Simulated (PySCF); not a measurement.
Gas-phase reaction: ZnF2 + 4 Cl → ZnCl2 + 2 ClF

Method: PySCF energies plus ideal-gas RRHO corrections (1 bar). † marks an energy on the PBE0/def2-TZVP geometry and frequencies; other levels use their own. CCSD(T) freezes the core. 6-31G* has spherical d functions here. Open shells (unrestricted): Cl (multiplicity 2, electronic degeneracy 6); the rest are closed-shell singlets. Spin-orbit splitting is ignored; it lowers the true energy and changes the entropy of Cl. B3LYP is the form with VWN-RPA correlation. Zn: all electrons, no relativistic terms. CCSD(T) isn't extrapolated to the basis-set limit; its ΔH°(298 K) is -238.8 kJ in def2-SVP and -322.7 kJ in def2-TZVPP. The harmonic model lacks anharmonicity and excited electronic states, which grow with temperature; levels with a mode under 35 cm⁻¹ are left out. Soft modes under 120 cm⁻¹ make the harmonic entropy rough for ZnCl2.

ΔH° and ΔS° at 298 K: B3LYP/6-31G* -275 kJ, -210 J/K; B3LYP/def2-TZVP† -341 kJ, -214 J/K; BLYP/def2-TZVP† -357 kJ, -214 J/K; CCSD(T)/def2-TZVPP† -323 kJ, -214 J/K.

### Question
With the heat capacities included, give log10 K (1 bar) at 600, 1000, 1400, 1600, 2500 K from B3LYP/6-31G*, B3LYP/def2-TZVP†, BLYP/def2-TZVP†, CCSD(T)/def2-TZVPP†.

### Answer
```json
[
 {"T (K)": "600", "B3LYP/6-31G*": "12.8", "B3LYP/def2-TZVP†": "18.4", "BLYP/def2-TZVP†": "19.7", "CCSD(T)/def2-TZVPP†": "16.8"},
 {"T (K)": "1000", "B3LYP/6-31G*": "3.1", "B3LYP/def2-TZVP†": "6.3", "BLYP/def2-TZVP†": "7.1", "CCSD(T)/def2-TZVPP†": "5.3"},
 {"T (K)": "1400", "B3LYP/6-31G*": "-1.1", "B3LYP/def2-TZVP†": "1.1", "BLYP/def2-TZVP†": "1.7", "CCSD(T)/def2-TZVPP†": "0.4"},
 {"T (K)": "1600", "B3LYP/6-31G*": "-2.5", "B3LYP/def2-TZVP†": "-0.6", "BLYP/def2-TZVP†": "-0.1", "CCSD(T)/def2-TZVPP†": "-1.2"},
 {"T (K)": "2500", "B3LYP/6-31G*": "-5.9", "B3LYP/def2-TZVP†": "-4.8", "BLYP/def2-TZVP†": "-4.4", "CCSD(T)/def2-TZVPP†": "-5.2"}
]
```
